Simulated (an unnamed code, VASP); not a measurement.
# Cross-check of InAs between VASP and the unnamed code, part 3 of 3

Aim: how closely do two programs agree when they are given the same cell, functional and k mesh?

VASP 6.6.1 and the unnamed code.

So far: The structure; the unnamed code: zone-centre phonons, r2SCAN; VASP: zone-centre phonons, r2SCAN; Side by side.

## 5. VASP: relaxation of cell and atoms, r2SCAN with rVV10

Level of this step: r2SCAN with rVV10; plane waves and PAW (In_d, As) (VASP).

The relaxed volume is the usual yardstick between codes: its relative difference is about their pressure difference at one cell divided by the bulk modulus. The cell compared in this pair holds 55.58 Å³, against 57.02 Å³ for the pair before.

The input, INCAR:

```
SYSTEM = InAs
PREC = Accurate
ENCUT = 450
EDIFF = 1E-07
NELM = 100
ISMEAR = 0
SIGMA = 0.05
LREAL = .FALSE.
ALGO = Normal
METAGGA = R2SCAN
LUSE_VDW = .TRUE.
IVDW_NL = 2
BPARAM = 11.95
CPARAM = 0.0093
LASPH = .TRUE.
NBANDS = 15
LORBIT = 11
LWAVE = .FALSE.
LCHARG = .FALSE.
KPAR = 8
IBRION = 2
NSW = 50
ISIF = 3
EDIFFG = -0.002
```

The input, POSCAR:

```
InAs
1.0
    0.0000000000      3.0290000000      3.0290000000
    3.0290000000      0.0000000000      3.0290000000
    3.0290000000      3.0290000000      0.0000000000
In As
1 1
Direct
    0.0000000000      0.0000000000      0.0000000000
    0.7500000000      0.7500000000      0.7500000000
```

The input, KPOINTS:

```
Automatic mesh
0
Gamma
10 10 10
0 0 0
```

PAW data sets: In_d and As (PBE family, release 64).

The run is started by

```console
> mpirun -np 8 vasp_std
```

Numbers of over 12 decimals in the logs are rounded to 6 here.

The program printed:

```text
[banner, memory and clock lines left out]
running    8 mpi-ranks, on    1 nodes
[...]
[... a notice as in an earlier step ...]

|                                                                             |
|               ----> ADVICE to this user running VASP <----                  |
|                                                                             |
|     You have switched on vdW-DFT.                                           |
|     This routine was written and supplied by Jiri Klimes. We recommend      |
|     that you carefully read and cite the following publications:            |
|       J. Klimes, D.R. Bowler, A. Michelides                                 |
|          J. Phys.: Cond Matt. 22 022201 (2010)                              |
|       J. Klimes, D.R. Bowler, A. Michelides                                 |
|          Phys. Rev. B. 83, 195131 (2011)                                    |
|     and references therein.                                                 |
[...]
Total rVV10 correction in eV:      0.5227317    21.1357027
Total rVV10 correction in eV:      0.5227317    21.1357027
Total rVV10 correction in eV:      0.5227317    21.1357027
DAV:  10    -0.375356373010E+02    0.11637E-07   -0.31850E-07  1697   0.491E-03
Total rVV10 correction in eV:      0.5227341    21.1357027
Total rVV10 correction in eV:      0.5227341    21.1357027
Total rVV10 correction in eV:      0.5227341    21.1357027
Total rVV10 correction in eV:      0.5227341    21.1357027
Total rVV10 correction in eV:      0.5227341    21.1357027
Total rVV10 correction in eV:      0.5227341    21.1357027
Total rVV10 correction in eV:      0.5227341    21.1357027
Total rVV10 correction in eV:      0.5227341    21.1357027
Total rVV10 correction in eV:      0.5227320    21.1357027
Total rVV10 correction in eV:      0.5227320    21.1357027
Total rVV10 correction in eV:      0.5227320    21.1357027
Total rVV10 correction in eV:      0.5227320    21.1357027
Total rVV10 correction in eV:      0.5227320    21.1357027
Total rVV10 correction in eV:      0.5227320    21.1357027
Total rVV10 correction in eV:      0.5227320    21.1357027
Total rVV10 correction in eV:      0.5227320    21.1357027
   3 F= -.37535637E+02 E0= -.37535625E+02  d E =-.226430E-02
[...]
reached required accuracy - stopping structural energy minimisation
```

From OUTCAR (step 5):

```text
  Total        0.0034308      0.0034308      0.0034308      0.0000000      0.0000000      0.0000000
  in kB        0.0974674      0.0974674      0.0974674      0.0000000      0.0000000      0.0000000
  external PRESSURE =       0.0974674 kB  Pullay stress =       0.0000000 kB

 POSITION                                       TOTAL-FORCE (eV/Angst)
 -----------------------------------------------------------------------------------
      0.00000      0.00000      0.00000         0.000000      0.000000      0.000000
      4.56559      4.56559      4.56559        -0.000000     -0.000000     -0.000000
 -----------------------------------------------------------------------------------
    total drift:                               -0.000003     -0.000003     -0.000003

  FREE ENERGIE OF THE ION-ELECTRON SYSTEM (eV)
  ---------------------------------------------------
  free  energy   TOTEN  =       -37.5356373010 eV

  energy  without entropy=      -37.5356122149  energy(sigma->0) =      -37.53562476

 reached required accuracy - stopping structural energy minimisation

[... 1 part as in an earlier step ...]

[... 2 further parts left out ...]
[key lines of the parts left out:]
E-fermi :   4.1266
```

The run keeps the 24 symmetry operations of its start, so it cannot find a distortion of lower symmetry.

## 6. The unnamed code: relaxation of cell and atoms, r2SCAN with rVV10

The same cell, functional, mesh and smearing now go to the unnamed code, which takes its cutoff from its data sets.

The input, input.yaml:

```yaml
crystal:
  lattice:
    - [0.0, 3.029, 3.029]
    - [3.029, 0.0, 3.029]
    - [3.029, 3.029, 0.0]
  atoms:
    - { symbol: In, position: [0.0, 0.0, 0.0] }
    - { symbol: As, position: [0.75, 0.75, 0.75] }
hamiltonian:
  xc: r2scan
  pseudopotentials: { kind: paw }
  dispersion: rvv10
kpoints:
  mp_grid: { grid: [10, 10, 10] }
scf:
  occupations: { method: gaussian, width: 0.05 }
relax:
  f_tol: 0.01
  max_steps: 60
  cell: { stress_tol: 0.05 }
output:
  forces: true
  stress: true
  write_density: true
  write_potential: true
  elf: true
  volumetric_format: npy
```

The run is started by

```console
> dft run input.yaml --threads 4 --pin off --max-ram 9216MiB --backend cpu --events-out ev --progress --plain --runs-dir out
```

The program printed:

```text
[...]
Crystal: 2 atoms, lattice volume = 55.581 Å³
Basis set: ecut = 500 eV, 1411 PW (Γ), exchange–correlation on 144×144×144 points (64 copies of the dense FFT grid, shifted against one another)
Bands: 18, of which v1, the nominal top of the filled ones, is band 14 counted from 1 (13 counted from 0)
Symmetry: 24 space group operations
[...]
--- Relaxed structure (3 steps of the walk, 3 accepted, 1 SCFs on fresh bases) ---
  F+E_penalty+E_count = -10473.99648536 eV   max|allowed force component| = 2.486e-17 eV/Å   (the final SCF, on the basis selected at the relaxed cell)
  cell:  # Å, volume = 56.2583 Å³
    - [0, 3.041251, 3.041251]
    - [3.041251, 0, 3.041251]
    - [3.041251, 3.041251, 0]
  atoms:
    - { symbol: In, position: [0, 0, 0] }
    - { symbol: As, position: [0.750000, 0.750000, 0.750000] }
[key lines of the parts left out:]
SCF converged after 5 iterations
Free energy (F): -10473.996485 eV
Fermi energy:    7.436359 eV
P = ⅓ Tr σ = -0.0067 GPa (-0.067 kbar)
```

Elapsed: 17 s, on 4 threads of Arm Neoverse V1, shared host; peak memory 0.61 GiB; 64 s of CPU time.

## 7. Comparison

What differs besides the data sets and the points named for the pairs above, as far as they apply: both relaxations stop at a tolerance, which leaves soft axes loose, and VASP keeps its plane-wave basis; the unnamed code adds a Pulay correction to the stress that steers its cell, VASP none. Total energies have different zeros and are not compared.

Compared:

```
                                         quantity  unnamed  VASP  difference
                                      volume (Å³)   56.26  56.40     -0.24 %
edge a after relaxation, in the typed setting (Å)   4.301  4.304     -0.08 %
```

The walks stopped with -0.01 GPa left in the unnamed code and 0.01 GPa in VASP; each walk ends within a tolerance, so the volume difference is uncertain by about these residues over the bulk modulus, most in soft cells.

## 8. What came out

```json
{
  "difference in mode 4 to 6 (zone-centre phonons, r2SCAN)": "-0.27 %",
  "difference in volume (relaxation of cell and atoms, r2SCAN with rVV10)": "-0.24 %"
}
```

In words: The difference in volume is -0.24 % (relaxation of cell and atoms, r2SCAN with rVV10), within the 1.2 % picked in this series as the mark of a large difference, as far as the stopping tolerances let one tell. How closely two codes agree says nothing of how well the functional describes the real material.

[Lines on the potential files, build, host, timing and source positions are cut from VASP's logs without a mark.]

[Logs are printed without paths, hosts, clocks, repeated set-up lines and the standing remarks that a program may print on its own settings, such as how far it seeks lower states.]

[Hosts, paths, dates, database ids (printed as entryN), source tags and the programs' standing remarks are cut or masked in the printed files.]
